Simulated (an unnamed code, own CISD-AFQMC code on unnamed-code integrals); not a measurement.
CH2S, SMILES `[CH]S` (H–C–S–H torsion 0°) (charge 0, multiplicity 1).

Cartesian coordinates (Å):
```xyz
4

C     -0.8880     0.4797     0.0024
S      0.7282     0.6626     0.0051
H     -1.1958    -0.5714    -0.0049
H      1.3556    -0.5709    -0.0026
```
Charge 0, multiplicity 1.

Frozen-core energies in cc-pVTZ from the unnamed code at a geometry from B3LYP-D3(BJ)/def2-TZVP; the HF reference has <S^2> = 0.00 (restricted, and unstable towards unrestricted orbitals) and the T1 diagnostic is 0.025.

| level | energy (Ha) |
|---|---|
| HF | -436.48512 |
| MP2 | -436.80761 |
| CCSD | -436.83927 |

Question: Estimate the energies of CCSD(T), CCSDT, phaseless AFQMC, CISD trial (own CISD-AFQMC code on the unnamed code integrals; ±0.36 mHa) and CCSDT(Q), and give each level's difference from CCSDT(Q).

Answer: 
```
level                                                                             energy (Ha)  difference from CCSDT(Q) (mHa)
--------------------------------------------------------------------------------  -----------  ------------------------------
MP2                                                                                -436.80761                           51.65
CCSD                                                                               -436.83927                           19.99
CCSD(T)                                                                            -436.85697                            2.29
CCSDT                                                                              -436.85810                            1.16
phaseless AFQMC, CISD trial (own CISD-AFQMC code on the unnamed code integrals; ±0.36 mHa)   -436.85882                            0.43
CCSDT(Q)                                                                           -436.85926                            0.00
```
